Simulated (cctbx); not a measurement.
**Diagnosing a refinement**

Cell a = 8.9540 Å, b = 9.5100 Å, c = 9.5750 Å, α = 112.98°, β = 103.23°, γ = 104.49°; space group P-1 (no. 2).

Simulated single-crystal data (cctbx): Ag Kα, λ = 0.56087 Å, to d = 0.75 Å, 95 % of the full sphere, strongest reflection 20000 counts, noise from counting, a 1.5 % proportional error and a noise floor of 2 counts (s.d.); no absorption.

An anisotropic refinement with weights 1/σ² prints:

```text
Rint 0.016, 3338 unique reflections to 0.75 A
cycle     R1     wR2    GooF  max shift (A)
   1  0.0348  0.0811   2.925   0.00194
   2  0.0162  0.0412   1.487   0.00000
final R1 0.0162 wR2 0.0412 GooF 1.487  parameters 117  data/parameter 28.5
atom        x        y        z      Ueq    occ   su(xyz)  su(Uiso or U11)
Pb1    0.87050  0.76120  0.73151   0.0106  1.000  0.00001  0.0001
S1     0.59106  0.68464  0.93336   0.0133  1.000  0.00010  0.0004
S2     0.59192  0.92006  0.68169   0.0189  1.000  0.00011  0.0004
S3     0.74585  0.66351  0.29311   0.0155  1.000  0.00011  0.0004
S4     0.73923  0.28767  0.65967   0.0194  1.000  0.00012  0.0004
S5     0.98882  0.12494  0.86795   0.0171  1.000  0.00011  0.0004
S6     0.70736  0.39359  0.38661   0.0172  1.000  0.00011  0.0004
K1     0.77166  0.05642  0.31773   0.0252  1.000  0.00011  0.0004
S7     0.77158  0.31237  0.05234   0.0119  1.000  0.00010  0.0003
Si1    0.65382  0.18822  0.42541   0.0200  1.000  0.00013  0.0005
Si2    0.65639  0.42134  0.19391   0.0221  1.000  0.00013  0.0005
Al1    0.77665  0.81592  0.18656   0.0204  1.000  0.00016  0.0006
Al2    0.77837  0.17314  0.81454   0.0208  1.000  0.00015  0.0006
difference map: max 0.45 min -1.96 rms 0.15
Q1    0.1174  0.2047  0.2687    2    0.47  0.32 A from Pb1
Q2    0.0948  0.2396  0.2313    2    0.46  0.42 A from Pb1
Q3    0.1666  0.8232  0.5576    2    0.42  1.16 A from K1
Q4    0.1117  0.7694  0.0402    2    0.41  1.31 A from Al2
Q5    0.2756  0.0708  0.3222    2    0.40  1.18 A from S2
Q6    0.4233  0.2425  0.8371    2    0.39  1.67 A from Al1
```

Q: Accept it or mend it, and why?

Mend it. The fault: wrong element: K1 is S. Against the right model at the same level, R1 goes from 0.0111 to 0.0162 and GooF from 0.94 to 1.49, U of K1 swells from 0.0179 to 0.0252 Å² and a hole of -2.0 e/Å³ opens. K1 has 3 electrons too many and its U swells to shed them, as expected.

The compound is Al2Si2PbS8. The right model at the same level gives:

```text
Rint 0.016, 3338 unique reflections to 0.75 A
cycle     R1     wR2    GooF  max shift (A)
   1  0.0275  0.0656   2.365   0.00199
   2  0.0111  0.0260   0.936   0.00000
final R1 0.0111 wR2 0.0260 GooF 0.936  parameters 117  data/parameter 28.5
atom        x        y        z      Ueq    occ   su(xyz)  su(Uiso or U11)
Pb1    0.87051  0.76121  0.73151   0.0108  1.000  0.00001  0.0000
S1     0.59104  0.68465  0.93338   0.0135  1.000  0.00006  0.0002
S2     0.59191  0.92000  0.68165   0.0190  1.000  0.00007  0.0003
S3     0.74581  0.66353  0.29313   0.0158  1.000  0.00007  0.0003
S4     0.73918  0.28767  0.65971   0.0196  1.000  0.00008  0.0002
S5     0.98882  0.12494  0.86795   0.0174  1.000  0.00007  0.0002
S6     0.70738  0.39352  0.38661   0.0174  1.000  0.00007  0.0002
S7     0.77171  0.05647  0.31775   0.0179  1.000  0.00007  0.0002
S8     0.77157  0.31238  0.05232   0.0122  1.000  0.00006  0.0002
Si1    0.65379  0.18819  0.42534   0.0203  1.000  0.00008  0.0003
Si2    0.65636  0.42136  0.19386   0.0223  1.000  0.00008  0.0003
Al1    0.77661  0.81584  0.18652   0.0207  1.000  0.00010  0.0004
Al2    0.77840  0.17318  0.81454   0.0210  1.000  0.00010  0.0004
difference map: max 0.42 min -0.39 rms 0.09
Q1    0.4234  0.2416  0.8365    2    0.44  1.67 A from Al1
Q2    0.1162  0.7681  0.0384    2    0.41  1.30 A from Al2
Q3    0.2777  0.0718  0.3215    2    0.38  1.16 A from S2
Q4    0.4929  0.3484  0.9836    2    0.38  1.28 A from S1
Q5    0.1012  0.7374  0.2376    2    0.37  1.50 A from Al2
Q6    0.0572  0.2607  0.8985    2    0.37  1.16 A from S5
```

Isotropic U is held between 0.0001 and 1 Å² by the program, and listed peak heights are interpolated, so they can pass the grid's maximum.

This is a model crystal, built by substitution and not relaxed, with assumed displacement parameters.

Run times and hardware (cctbx, Al2Si2PbS8), all on 1 thread of Arm Neoverse N1, shared host:

| run | wall time |
| --- | --- |
| refinement | 0.51 s |
| refinement (altered settings) | 0.5 s |

[Middle refinement cycles are left out of these outputs.]

[Logs are printed without paths, hosts, clocks, repeated set-up lines and the standing remarks that a program may print on its own settings, such as how far it seeks lower states.]
